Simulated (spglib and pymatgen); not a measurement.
```
CELL_PARAMETERS angstrom
      6.74048     0.00000     0.00000
      1.66343     6.57901     0.00000
      1.03900     3.17308     8.80001
ATOMIC_POSITIONS crystal
  Ca 0.92222 0.58399 0.66291
  Ca 0.07778 0.41601 0.33709
  Ca 0.58845 0.23826 0.65081
  Ca 0.41155 0.76174 0.34919
  Ca 0.76349 0.74315 0.00041
  Ca 0.23651 0.25685 0.99959
  Si 0.03862 0.02402 0.70040
  Si 0.96138 0.97598 0.29960
  Si 0.27004 0.77208 0.98404
  Si 0.72996 0.22792 0.01596
  Si 0.38710 0.66513 0.70546
  Si 0.61290 0.33487 0.29454
  O  0.23789 0.90550 0.61386
  O  0.76211 0.09450 0.38614
  O  0.95304 0.27316 0.59833
  O  0.04696 0.72684 0.40167
  O  0.85594 0.89258 0.73732
  O  0.14406 0.10742 0.26268
  O  0.13424 0.00428 0.86350
  O  0.86576 0.99572 0.13650
  O  0.61211 0.15944 0.90731
  O  0.38789 0.84056 0.09269
  O  0.87106 0.40168 0.93878
  O  0.12894 0.59832 0.06122
  O  0.73601 0.52590 0.25766
  O  0.26399 0.47410 0.74234
  O  0.41866 0.37781 0.40621
  O  0.58134 0.62219 0.59379
  O  0.54979 0.30992 0.13621
  O  0.45021 0.69008 0.86379
```

Give it as an XYZ file.


```xyz
30
Lattice="6.7405 0.0000 0.0000 1.6634 6.5790 0.0000 1.0390 3.1731 8.8000" Properties=species:S:1:pos:R:3 pbc="T T T"
Ca     7.8764     5.9455     5.8336
Ca     1.5665     3.8065     2.9664
Ca     5.0390     3.6326     5.7271
Ca     4.4040     6.1195     3.0729
Ca     6.3829     4.8905     0.0036
Ca     3.0600     4.8616     8.7964
Si     1.0280     2.3805     6.1635
Si     8.4149     7.3716     2.6365
Si     4.1269     8.2020     8.6596
Si     5.3160     1.5501     0.1404
Si     4.4486     6.6144     6.2081
Si     4.9943     3.1377     2.5920
O      3.7475     7.9051     5.4020
O      5.6954     1.8470     3.3980
O      7.5000     3.6957     5.2653
O      1.9429     6.0564     3.5347
O      8.0203     8.2119     6.4884
O      1.4226     1.5402     2.3116
O      1.8091     2.7681     7.5988
O      7.6338     6.9840     1.2012
O      5.3338     3.9279     7.9843
O      4.1091     5.8242     0.8157
O      7.5149     5.6215     8.2613
O      1.9280     4.1306     0.5387
O      6.1036     4.2775     2.2674
O      3.3393     5.4746     6.5326
O      3.8725     3.7746     3.5747
O      5.5704     5.9775     5.2254
O      4.3629     2.4712     1.1986
O      5.0800     7.2809     7.6014
```

The structure is the DFT-relaxed one (GGA, GGA+U or r2SCAN) of Materials Project entry mp-4428. Worked out with spglib and pymatgen to 0.01 Å.
